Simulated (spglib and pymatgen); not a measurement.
```cif
data_Gd12Nb4O28
_chemical_formula_sum 'Gd12 Nb4 O28'
_space_group_name_H-M_alt 'Cmcm'
_space_group_IT_number 63
_space_group_name_Hall '-C 2c 2'
_cell_length_a 7.49411
_cell_length_b 10.64638
_cell_length_c 7.59185
_cell_angle_alpha 90.000
_cell_angle_beta 90.000
_cell_angle_gamma 90.000
loop_
_space_group_symop_operation_xyz
  'x, y, z'
  '-x, -y, -z'
  '-x, -y, z+1/2'
  'x, y, -z+1/2'
  'x, -y, -z'
  '-x, y, z'
  '-x, y, -z+1/2'
  'x, -y, z+1/2'
  'x+1/2, y+1/2, z'
  '-x+1/2, -y+1/2, -z'
  '-x+1/2, -y+1/2, z+1/2'
  'x+1/2, y+1/2, -z+1/2'
  'x+1/2, -y+1/2, -z'
  '-x+1/2, y+1/2, z'
  '-x+1/2, y+1/2, -z+1/2'
  'x+1/2, -y+1/2, z+1/2'
loop_
_atom_site_label
_atom_site_type_symbol
_atom_site_symmetry_multiplicity
_atom_site_Wyckoff_symbol
_atom_site_fract_x
_atom_site_fract_y
_atom_site_fract_z
_atom_site_occupancy
Gd1 Gd 4 b 0.00000 0.50000 0.00000 1
Gd2 Gd 8 g 0.26753 0.26753 0.25000 1
Nb1 Nb 4 a 0.00000 0.00000 0.00000 1
O1 O 16 h 0.19721 0.12392 0.03173 1
O2 O 4 c 0.00000 0.37067 0.25000 1
O3 O 4 c 0.00000 0.63604 0.25000 1
O4 O 4 c 0.00000 0.06639 0.75000 1
```

Which lines does a powder of this crystal give with Cu Kα radiation (λ = 1.54184 Å)?

Simulated powder pattern, Cu Kα, λ = 1.54184 Å (kinematic, ideal powder, no thermal factors, no anomalous dispersion; the 30 strongest lines at most, above 1 %, up to 2θ = 90°):

```
2θ (°)  d (Å)  I/Imax (%)    hkl
------  -----  ----------  -----
14.45   6.128         3.2  (110)
18.61   4.768         2.9  (111)
20.38   4.359         3.5  (021)
28.89   3.091          99  (022)
29.14   3.064         100  (220)
33.61   2.667          46  (202)
33.67   2.662          21  (040)
36.68   2.450         3.2  (132)
43.37   2.086         4.9  (241)
47.93   1.898          17  (004)
48.31   1.884          58  (242)
48.60   1.874          14  (400)
57.08   1.613          30  (224)
57.32   1.607          12  (062)
57.46   1.604          11  (260)
57.53   1.602          26  (422)
58.86   1.569         3.2  (261)
59.85   1.545         9.3  (044)
60.42   1.532         8.9  (440)
70.65   1.333         8.6  (404)
70.80   1.331         3.3  (080)
77.55   1.231         6.0  (026)
78.00   1.225         9.4  (264)
78.38   1.220         8.8  (462)
78.69   1.216         4.7  (620)
80.04   1.199         4.8  (206)
80.58   1.192         8.2  (444)
80.69   1.191         5.8  (282)
81.05   1.186         4.1  (602)
89.71   1.093         9.1  (246)
```

The structure is the DFT-relaxed one (GGA, GGA+U or r2SCAN) of Materials Project entry mp-1191890. (spglib and pymatgen; tolerance 0.01 Å.)
